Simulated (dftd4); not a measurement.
C₂H₃O₂, charge +1, singlet, at a GFN2-xTB geometry; D4 for tpssh run with dftd4.

The dftd4 input:
```
$ dftd4 mol.xyz --func tpssh --charge 1 --json dftd4.json --noedisp --property

# file mol.xyz
7

C     -0.04396386     0.69544035     0.00935354
C     -0.06464198    -0.82995851    -0.02787455
O      0.95492356     1.40616129     0.09362745
H     -1.02152515     1.20407087    -0.04387263
O     -1.09460501    -1.41727701    -0.09392788
H      0.92972043    -1.30803517     0.01232143
H      1.86089146     0.99999905     0.14508080
```

### Question
What does dftd4 print? Leave out banner, timings and long lists.

### Answer

```
                    ____  _____ _____     ____  _  _
      -------------|  _ \|  ___|_   _|---|  _ \| || |------------
     |             | | | | |_    | | ___ | | | | || |_           |
     |             | |_| |  _|   | ||___|| |_| |__   _|          |
     |             |____/|_|     |_|     |____/   |_|            |
     |             ===================================           |
     |            E. Caldeweyher, S. Ehlert & S. Grimme          |
     |          Mulliken Center for Theoretical Chemistry        |
     |                    University of Bonn                     |
      -----------------------------------------------------------

Rational (Becke-Johnson) damping: tpssh-D4-ATM
---------------------
  s6         1.0000
  s8         1.8590
  s9         1.0000
  a1         0.4429
  a2         4.6023
 alp        16.0000
--------------------

Atomic data, radii in Ångström:
------------------------------------------------------
   Z          R(cov)      r4/r2   hardness         EN
------------------------------------------------------
   6 C        1.0000     1.6431     0.4220     2.5500
   8 O        0.8400     1.3725     0.5869     3.4400
   1 H        0.4267     1.0622     0.4726     2.2000
------------------------------------------------------

Atomic reference systems (in atomic units):
----------------------------------------------------------------------------
   Z        #      CN     q+Z       C6(AA)   #      CN     q+Z       C6(AA)
----------------------------------------------------------------------------
   6 C      1  0.0000  6.0000      49.3833   2  0.9189  5.8288      52.1688
            3  1.9079  5.8579      35.6972   4  2.8312  5.7775      35.8445
            5  3.7487  5.7435      28.6317   6  2.9183  5.8956      32.2504
            7  0.8556  6.2103      25.6194
   8 O      1  0.0000  8.0000      15.5711   2  0.8042  7.6453      20.8489
            3  1.6112  7.4012      24.8631   4  0.9798  8.0000      14.9880
   1 H      1  0.0000  1.0000       7.6362   2  0.8942  1.0000       3.0374
----------------------------------------------------------------------------

Atomic properties (in atomic units):
----------------------------------------------------------------------------
     #    Z              CN          q      C6(AA)        C8(AA)   alpha(0)
----------------------------------------------------------------------------
     1    6 C        2.7544     0.2066     24.9494      721.5802     8.1531
     2    6 C        2.7533     0.2351     24.3841      705.2300     8.0601
     3    8 O        1.6560    -0.2417     17.8804      360.8368     5.7199
     4    1 H        0.9227     0.2779      0.7778        9.4023     1.3792
     5    8 O        0.8567    -0.0900     16.3139      329.2232     5.4197
     6    1 H        0.9226     0.2476      0.8867       10.7188     1.4726
     7    1 H        0.8005     0.3646      0.5558        6.7185     1.1713
----------------------------------------------------------------------------

Molecular properties (in atomic units):
----------------------------------------
 molecular C6                 428.1438
 molecular C8                9827.2711
----------------------------------------

Dispersion energy:      -3.3082609486353E-03 Eh

[Info] JSON dump of results written to 'dftd4.json'
```
